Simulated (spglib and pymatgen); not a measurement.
# SiCl4: one structure

An unreduced description of a crystal follows.

```
CELL_PARAMETERS angstrom
     -7.01008     1.08267    -6.89473
      7.72837     8.14981    -3.34376
      8.27176     1.91908    -4.87465
ATOMIC_POSITIONS crystal
  Cl 0.64021 0.40309 0.53980
  Cl 0.85401 0.04516 0.18064
  Cl 0.74188 0.60220 0.72674
  Cl 0.14021 0.03743 0.90546
  Cl 0.42602 0.10220 0.61646
  Cl 0.24188 0.83832 0.49062
  Cl 0.13561 0.39428 0.04072
  Cl 0.52769 0.90309 0.20162
  Cl 0.92602 0.33832 0.38034
  Cl 0.02769 0.53743 0.56728
  Cl 0.81389 0.89536 0.92644
  Cl 0.35401 0.39536 0.83044
  Cl 0.31389 0.54516 0.27664
  Cl 0.03229 0.89428 0.71832
  Cl 0.63561 0.04624 0.38876
  Cl 0.53229 0.54624 0.06636
  Si 0.97786 0.04155 0.73277
  Si 0.69004 0.89897 0.37431
  Si 0.19004 0.54155 0.73173
  Si 0.47786 0.39897 0.37535
```

Q: Reduce this cell to its standard setting and name the space group.

A: Monoclinic, point group 2/m, Pearson symbol mP20; the primitive cell holds 20 atoms. Sites, in one of the equivalent choices of origin:

Space group P2₁/c (No. 14); a = 9.7912 Å, b = 6.4390 Å, c = 9.8920 Å, α = γ = 90.00°, β = 103.31°

| atom | site | symmetry | x | y | z |
|---|---|---|---|---|---|
| Si | 4e | 1 | 0.7505 | 0.4287 | 0.1439 |
| Cl | 4e | 1 | 0.4112 | 0.0760 | 0.3017 |
| Cl | 4e | 1 | 0.0809 | 0.9328 | 0.1937 |
| Cl | 4e | 1 | 0.2020 | 0.4251 | 0.0201 |
| Cl | 4e | 1 | 0.6949 | 0.1319 | 0.0921 |

Structure: Materials Project mp-28391, relaxed with DFT. Analysis: spglib and pymatgen, 0.01 Å.
